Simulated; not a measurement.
One thermal frame of Si (diamond structure), cell Si64, with the crystal as the starting point [in the run: it stayed crystalline; mean temperature 298 K (target 300 K); density 2.25 g/cm³, volume +3 % from the start crystal's], 300 K, computed (plane waves, PAW) at several levels on the same positions and k-sampling (Γ only); no spin polarisation or spin-orbit coupling.

Warnings of the HSE06 run: stress exchange threshold loose, stress scf threshold loose. 

The frame comes from MD with PBE. The base level is PBE (cutoff 420 eV), whose static pressure on this k-sampling is -0.3 GPa. On the run's last frame a denser k-mesh moved the forces by 0.029 eV/Å rms, the static pressure by -0.70 GPa and the free energy by -102 meV/atom, which is about how far such values are converged. That check is the base level's; hybrids converge more slowly with the size of the cell. Differences between levels on one k-sampling err less than the absolute values. Cutoffs of the other levels: 500 eV for r2SCAN, the files' default (420 eV for most) otherwise. Volume per atom 20.71 Å³.

| level | static pressure less the base's (GPa) | rms force change from the base (eV/Å) | gap at the supercell's Γ (eV) | cost |
|---|---|---|---|---|
| PBE | 0 | 0 | 0.53 | (base) |
| r2SCAN | -1.3 | (withheld) | (withheld) | (not compared) |
| HSE06 | (withheld) | (withheld) | (withheld) | (not compared) |

Question: Complete the blanks.

Answer: 
- r2SCAN, rms force change from the base (eV/Å): 0.03
- r2SCAN, gap at the supercell's Γ (eV): 0.72
- HSE06, static pressure less the base's (GPa): -1.6
- HSE06, rms force change from the base (eV/Å): 0.05
- HSE06, gap at the supercell's Γ (eV): 1.13

The program is a quantum-chemistry and plane-wave code.
